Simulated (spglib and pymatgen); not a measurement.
## CaCd2Pd structure problem

The cell below is in an arbitrary setting: basis, origin, orientation and order of atoms are not standard.

```cif
data_Ca4Cd8Pd4
_chemical_formula_sum 'Ca4 Cd8 Pd4'
_space_group_name_H-M_alt 'P 1'
_space_group_IT_number 1
_cell_length_a 5.55354
_cell_length_b 8.07232
_cell_length_c 9.76519
_cell_angle_alpha 90.000
_cell_angle_beta 124.660
_cell_angle_gamma 90.000
loop_
_space_group_symop_operation_xyz
  'x, y, z'
loop_
_atom_site_label
_atom_site_type_symbol
_atom_site_fract_x
_atom_site_fract_y
_atom_site_fract_z
_atom_site_occupancy
Ca1 Ca 0.25865 0.43064 0.20117 1
Ca2 Ca 0.39103 0.93064 0.13147 1
Ca3 Ca 0.18895 0.93064 0.63147 1
Ca4 Ca 0.46073 0.43064 0.70117 1
Cd1 Cd 0.74719 0.73578 0.99348 1
Cd2 Cd 0.90249 0.23578 0.33916 1
Cd3 Cd 0.09287 0.62550 0.83916 1
Cd4 Cd 0.74719 0.12550 0.99348 1
Cd5 Cd 0.90249 0.62550 0.33916 1
Cd6 Cd 0.55681 0.12550 0.49348 1
Cd7 Cd 0.09287 0.23578 0.83916 1
Cd8 Cd 0.55681 0.73578 0.49348 1
Pd1 Pd 0.82559 0.93064 0.78632 1
Pd2 Pd 0.82409 0.43064 0.54632 1
Pd3 Pd 0.06409 0.93064 0.28632 1
Pd4 Pd 0.58559 0.43064 0.04632 1
```

What is the symmetry of this crystal? Give space group, standard cell and sites.

Orthorhombic, point group mmm, Pearson symbol oP16; the primitive cell holds 16 atoms. Sites, in one of the equivalent choices of origin:

Space group Pnma (No. 62); a = 8.032 Å, b = 8.072 Å, c = 5.554 Å, α = β = γ = 90.00°

| atom | site | symmetry | x | y | z |
|---|---|---|---|---|---|
| Ca | 4c | .m. | 0.0349 | 0.2500 | 0.1010 |
| Cd | 8d | 1 | 0.1728 | 0.0551 | 0.5952 |
| Pd | 4c | .m. | 0.1200 | 0.7500 | 0.3807 |

Structure: Materials Project mp-1105752, relaxed with DFT. (spglib and pymatgen; tolerance 0.01 Å.)
